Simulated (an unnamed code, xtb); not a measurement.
Breaking the Si1–Si2 bond in H4Si2 (SMILES [SiH2]=[SiH2]) (multiplicity 1 held, fragments rigid). Energies count from the point at 2.159 Å.
Geometry at that point (charge 0, multiplicity 1):
```xyz
6

Si    -1.06325    -0.03369     0.18322
Si     1.06325     0.03369    -0.18322
H     -1.87856     1.17244    -0.07377
H     -1.80227    -1.28606    -0.08306
H      1.87856    -1.17244     0.07377
H      1.80227     1.28606     0.08306
```

```tsv
level	energy at R = 6.908 Å (kcal/mol)	cost
GFN2-xTB	50.59	-
R-HF/cc-pV(D+d)Z	61.77	-
U-HF/cc-pV(D+d)Z	53.73	-
R-MP2/cc-pV(D+d)Z	77.69	-
U-MP2/cc-pV(D+d)Z	73.39	-
R-SCS-MP2/cc-pV(D+d)Z	72.66	-
U-SCS-MP2/cc-pV(D+d)Z	69.97	-
U-CCSD/cc-pV(D+d)Z	69.00	-
U-CCSD(T)/cc-pV(D+d)Z	71.83	-
CASSCF(4,4)/cc-pV(D+d)Z	59.04	-
SC-NEVPT2 on CASSCF(4,4)/cc-pV(D+d)Z	73.64	×1
FIC-NEVPT4(SD) on CASSCF(4,4)/cc-pV(D+d)Z	73.17	×2
FIC-MRCISD on CASSCF(4,4)/cc-pV(D+d)Z	70.01	-
FIC-MRCISD+Q on CASSCF(4,4)/cc-pV(D+d)Z	71.92	×2
```

The rows run from 50.59 (GFN2-xTB) to 77.69 kcal/mol (R-MP2/cc-pV(D+d)Z). In cc-pV(D+d)Z the value moves U-HF 53.73, U-MP2 73.39, U-CCSD 69.00, U-CCSD(T) 71.83, a shift of 18.10 from U-HF to U-CCSD(T).

R- and RO- levels are restricted; in cc, def2 and unpolarised 6-31G sets they are followed outwards from rest. U- levels take the lowest unrestricted solution at each point, which mixes spins at long bonds. Active spaces are followed from a long bond inwards. Levels need not reach the same state.

Cores are frozen in the correlated methods.

Doubts at one or more of the structures used: a restricted determinant that unrestricted orbitals would lower (R-HF/cc-pV(D+d)Z, R-MP2/cc-pV(D+d)Z, R-SCS-MP2/cc-pV(D+d)Z); a spin-contaminated determinant (U-HF/cc-pV(D+d)Z, U-MP2/cc-pV(D+d)Z, U-SCS-MP2/cc-pV(D+d)Z, U-CCSD/cc-pV(D+d)Z, U-CCSD(T)/cc-pV(D+d)Z); T1 above 0.05 (U-CCSD/cc-pV(D+d)Z, U-CCSD(T)/cc-pV(D+d)Z).

Codes used: the unnamed code with Gaussian orbitals; xtb for the GFN methods.  The GFN methods have no spin term and hold the electronic entropy of 300 K.

Costs are rough ratios of core time to SC-NEVPT2 on CASSCF(4,4)/cc-pV(D+d)Z (about 3 s over the structures, on one shared machine); a dash marks a level with no comparable run of its own.
